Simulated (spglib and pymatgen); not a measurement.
The cell below is in an arbitrary setting: basis, origin, orientation and order of atoms are not standard.

```yaml
crystal:
  lattice:
    - [6.86846, 3.91882, 12.00003]
    - [-6.84817, -3.91882, 12.00003]
    - [6.86846, 0.00000, 12.00003]
  atoms:
    - { symbol: F, position: [0.86799, 0.92933, 0.59789] }
    - { symbol: F, position: [0.81389, 0.87523, 0.48829] }
    - { symbol: F, position: [0.47189, 0.03323, 0.79139] }
    - { symbol: F, position: [0.45869, 0.02003, 0.11729] }
    - { symbol: F, position: [0.17149, 0.23283, 0.99799] }
    - { symbol: F, position: [0.39239, 0.45373, 0.72489] }
    - { symbol: F, position: [0.99399, 0.05533, 0.69629] }
    - { symbol: F, position: [0.63849, 0.19983, 0.41399] }
    - { symbol: F, position: [0.00209, 0.56343, 0.95809] }
    - { symbol: F, position: [0.16649, 0.22783, 0.30979] }
    - { symbol: F, position: [0.74009, 0.80143, 0.29169] }
    - { symbol: F, position: [0.81709, 0.37843, 0.62259] }
    - { symbol: F, position: [0.24969, 0.81103, 0.36659] }
    - { symbol: F, position: [0.15729, 0.71863, 0.19029] }
    - { symbol: F, position: [0.77479, 0.33613, 0.49699] }
    - { symbol: F, position: [0.90119, 0.46253, 0.80249] }
    - { symbol: O, position: [0.08909, 0.15043, 0.84869] }
    - { symbol: O, position: [0.48669, 0.54803, 0.89989] }
    - { symbol: O, position: [0.54829, 0.10963, 0.25449] }
    - { symbol: O, position: [0.63099, 0.69233, 0.15499] }
    - { symbol: Pr, position: [0.28649, 0.84783, 0.13829] }
    - { symbol: Pr, position: [0.83069, 0.89203, 0.83059] }
    - { symbol: Pr, position: [0.94199, 0.00333, 0.95249] }
    - { symbol: Pr, position: [0.60629, 0.66763, 0.36539] }
    - { symbol: Pr, position: [0.67459, 0.73593, 0.55269] }
    - { symbol: Pr, position: [0.04179, 0.60313, 0.71629] }
    - { symbol: Pr, position: [0.69879, 0.26013, 0.14429] }
    - { symbol: Pr, position: [0.95439, 0.51573, 0.55309] }
    - { symbol: Pr, position: [0.01219, 0.07353, 0.12099] }
    - { symbol: Pr, position: [0.61969, 0.18103, 0.98649] }
    - { symbol: Pr, position: [0.79459, 0.35593, 0.29319] }
    - { symbol: Pr, position: [0.35919, 0.42053, 0.95769] }
    - { symbol: S, position: [0.04419, 0.60553, 0.12789] }
    - { symbol: S, position: [0.35119, 0.41253, 0.55279] }
    - { symbol: S, position: [0.28599, 0.84733, 0.55619] }
    - { symbol: S, position: [0.60129, 0.66263, 0.95499] }
    - { symbol: S, position: [0.26149, 0.32283, 0.38399] }
    - { symbol: S, position: [0.36959, 0.93093, 0.72859] }
```

Q: Reduce this cell to its standard setting and name the space group.

A: Monoclinic, point group m, Pearson symbol mP38; the primitive cell holds 38 atoms. Sites, in one of the equivalent choices of origin:

Space group Pm (No. 6); a = 13.7166 Å, b = 3.9188 Å, c = 13.8166 Å, α = 90.00°, β = 119.71°, γ = 90.00°

```csv
atom,site,symmetry,x,y,z
Pr,1b,m,0.3884,0.5000,0.8616
Pr,1b,m,0.4734,0.5000,0.6036
Pr,1b,m,0.1378,0.5000,0.5236
Pr,1a,m,0.6020,0.0000,0.1397
Pr,1a,m,0.5248,0.0000,0.3982
Pr,1a,m,0.8576,0.0000,0.4636
Pr,1b,m,0.0551,0.5000,0.7730
Pr,1b,m,0.7181,0.5000,0.9441
Pr,1b,m,0.2365,0.5000,0.2876
Pr,1a,m,0.9472,0.0000,0.2378
Pr,1a,m,0.2916,0.0000,0.0537
Pr,1a,m,0.7635,0.0000,0.7071
S,1b,m,0.7285,0.5000,0.5295
S,1b,m,0.8024,0.5000,0.2780
S,1b,m,0.4725,0.5000,0.1899
S,1a,m,0.2758,0.0000,0.4687
S,1a,m,0.1866,0.0000,0.7193
S,1a,m,0.5343,0.0000,0.8169
O,1b,m,0.4331,0.5000,0.4128
O,1a,m,0.0169,0.0000,0.4350
O,1a,m,0.4163,0.0000,0.9787
O,1a,m,0.5681,0.0000,0.5886
F,1b,m,0.8936,0.5000,0.7969
F,1b,m,0.9021,0.5000,0.1083
F,1b,m,0.2063,0.5000,0.0964
F,1a,m,0.1066,0.0000,0.2045
F,1a,m,0.0962,0.0000,0.8956
F,1a,m,0.7998,0.0000,0.9027
F,1b,m,0.2466,0.5000,0.9277
F,1b,m,0.6828,0.5000,0.7527
F,1b,m,0.0700,0.5000,0.3185
F,1a,m,0.7476,0.0000,0.0714
F,1a,m,0.3206,0.0000,0.2460
F,1a,m,0.9325,0.0000,0.6778
F,1b,m,0.3340,0.5000,0.6666
F,1a,m,0.6621,0.0000,0.3336
F,1b,m,0.9779,0.5000,0.5666
F,1b,m,0.5905,0.5000,0.0240
```

The structure is the DFT-relaxed one (GGA, GGA+U or r2SCAN) of Materials Project entry mp-1219884. Worked out with spglib and pymatgen to 0.01 Å.
